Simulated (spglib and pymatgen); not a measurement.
## Sr$_{2}$SiS$_{4}$ structure problem

Space group P2₁/m (No. 11); a = 6.6087 Å, b = 6.6595 Å, c = 8.2623 Å, α = γ = 90.00°, β = 108.22°

```csv
atom,site,symmetry,x,y,z
Sr,2e,m,0.7163,0.2500,0.0482
Sr,2e,m,0.2248,0.7500,0.4293
Si,2e,m,0.2787,0.2500,0.2032
S,2e,m,0.1136,0.2500,0.9384
S,2e,m,0.0831,0.2500,0.3643
S,4f,1,0.4896,0.0020,0.2628
```

Problem. Compute the powder pattern for Cu Kα radiation (λ = 1.54184 Å).

Solution. Simulated powder pattern, Cu Kα, λ = 1.54184 Å (kinematic, ideal powder, no thermal factors, no anomalous dispersion; the 30 strongest lines at most, above 1 %, up to 2θ = 90°):

| 2θ (°) | d (Å) | I/Imax (%) | hkl |
|---|---|---|---|
| 19.43 | 4.568 | 58 | (110) |
| 20.70 | 4.291 | 12 | (101) |
| 22.66 | 3.924 | 11 | (002)+(-1 0 2) |
| 26.36 | 3.381 | 35 | (-1 1 2)+(012) |
| 26.77 | 3.330 | 54 | (020) |
| 28.44 | 3.139 | 11 | (200) |
| 30.30 | 2.950 | 9.2 | (-2 1 1) |
| 30.39 | 2.942 | 23 | (120) |
| 30.40 | 2.940 | 86 | (-2 0 2)+(102) |
| 33.31 | 2.690 | 100 | (-2 1 2)+(112) |
| 35.35 | 2.539 | 86 | (022)+(-1 2 2) |
| 39.45 | 2.284 | 50 | (220) |
| 40.95 | 2.204 | 12 | (-2 2 2)+(122) |
| 43.23 | 2.093 | 8.4 | (130) |
| 43.83 | 2.066 | 31 | (-1 0 4) |
| 44.35 | 2.042 | 17 | (-3 1 2)+(212) |
| 45.43 | 1.996 | 20 | (310) |
| 47.03 | 1.932 | 8.1 | (-1 3 2)+(032) |
| 48.36 | 1.882 | 15 | (-2 1 4)+(014) |
| 51.59 | 1.772 | 29 | (-2 3 2)+(132) |
| 52.11 | 1.755 | 14 | (-1 2 4) |
| 55.17 | 1.665 | 18 | (040) |
| 57.72 | 1.597 | 16 | (-4 1 2)+(312) |
| 60.43 | 1.532 | 27 | (-3 2 4)+(124) |
| 60.84 | 1.523 | 8.2 | (330) |
| 64.30 | 1.449 | 18 | (-2 4 2)+(142) |
| 64.97 | 1.435 | 11 | (-4 1 4)+(214) |
| 71.36 | 1.322 | 8.6 | (-4 3 2)+(332) |
| 72.99 | 1.296 | 13 | (-1 4 4) |
| 78.90 | 1.213 | 7.9 | (-2 5 2)+(152) |

Coordinates from mp-1104926 of the Materials Project (computed, not measured). Worked out with spglib and pymatgen to 0.01 Å.
